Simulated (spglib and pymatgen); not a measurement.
BaNd(CoO₃)₂: one structure

```cif
data_BaCo2NdO6
_chemical_formula_sum 'Ba1 Nd1 Co2 O6'
_space_group_name_H-M_alt 'P4/mmm'
_space_group_IT_number 123
_space_group_name_Hall '-P 4 2'
_cell_length_a 3.85620
_cell_length_b 3.85620
_cell_length_c 7.92995
_cell_angle_alpha 90.000
_cell_angle_beta 90.000
_cell_angle_gamma 90.000
loop_
_atom_site_label
_atom_site_type_symbol
_atom_site_symmetry_multiplicity
_atom_site_Wyckoff_symbol
_atom_site_fract_x
_atom_site_fract_y
_atom_site_fract_z
_atom_site_occupancy
Ba1 Ba 1 b 0.00000 0.00000 0.50000 1
Nd1 Nd 1 a 0.00000 0.00000 0.00000 1
Co1 Co 2 h 0.50000 0.50000 0.24726 1
O1 O 1 c 0.50000 0.50000 0.00000 1
O2 O 1 d 0.50000 0.50000 0.50000 1
O3 O 4 i 0.00000 0.50000 0.22188 1
```

Task: List the strongest reflections for Cu Kα radiation (λ = 1.54184 Å).

Result: Simulated powder pattern, Cu Kα, λ = 1.54184 Å (kinematic, ideal powder, no thermal factors, no anomalous dispersion; the 30 strongest lines at most, above 1 %, up to 2θ = 90°):

| 2θ (°) | d (Å) | I/Imax (%) | hkl |
|---|---|---|---|
| 11.16 | 7.930 | 1.5 | (001) |
| 22.42 | 3.965 | 6.3 | (002) |
| 23.06 | 3.856 | 11 | (100) |
| 32.39 | 2.764 | 100 | (102) |
| 32.85 | 2.727 | 48 | (110) |
| 40.14 | 2.247 | 25 | (112) |
| 45.77 | 1.982 | 16 | (004) |
| 47.14 | 1.928 | 31 | (200) |
| 51.86 | 1.763 | 3.1 | (104) |
| 52.80 | 1.734 | 3.1 | (202) |
| 53.11 | 1.725 | 2.9 | (210) |
| 57.47 | 1.603 | 21 | (114) |
| 58.35 | 1.581 | 37 | (212) |
| 67.80 | 1.382 | 18 | (204) |
| 68.87 | 1.363 | 9.0 | (220) |
| 72.67 | 1.301 | 2.6 | (214) |
| 73.45 | 1.289 | 1.3 | (222) |
| 76.14 | 1.250 | 8.4 | (106) |
| 78.17 | 1.223 | 7.8 | (302) |
| 78.42 | 1.219 | 7.8 | (310) |
| 80.81 | 1.189 | 2.3 | (116) |
| 82.82 | 1.166 | 5.3 | (312) |
| 86.67 | 1.123 | 9.0 | (224) |

The structure is the DFT-relaxed one (GGA, GGA+U or r2SCAN) of Materials Project entry mp-555635. By spglib and pymatgen, symprec 0.01 Å.
